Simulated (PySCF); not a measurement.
C₂H₃ClO₂Si, SMILES Cl[SiH]1OC=CO1. Geometry optimised at PBE-D3(BJ)/def2-SVP. This is a generated structure with no PubChem entry under its InChIKey; it may be hypothetical.

Give the equilibrium geometry at PBE-D3(BJ)/def2-SVP (PySCF confirms it by a frequency run) as bond lengths and angles, and its point group. (The exact figures need the calculation; the answer reports its results.)

point group Cs.
Atoms: Cl1 Si2 O3 C4 C5 O6 H7 H8 H9. Bond lengths (Å): Cl1–Si2 2.064, Si2–O3 1.701, Si2–O6 1.701, Si2–H7 1.484, O3–C4 1.390, C4–C5 1.352, C4–H8 1.097, C5–O6 1.390, C5–H9 1.097. Bond angles (°): Cl1–Si2–O3 112.1, Cl1–Si2–O6 112.1, Cl1–Si2–H7 108.4, O3–Si2–O6 96.1, O3–Si2–H7 113.9, O6–Si2–H7 113.9, Si2–O3–C4 106.5, O3–C4–C5 115.1, O3–C4–H8 116.5, C5–C4–H8 128.4, C4–C5–O6 115.1, C4–C5–H9 128.4, O6–C5–H9 116.5, Si2–O6–C5 106.5.
Charge 0, spin multiplicity 1.
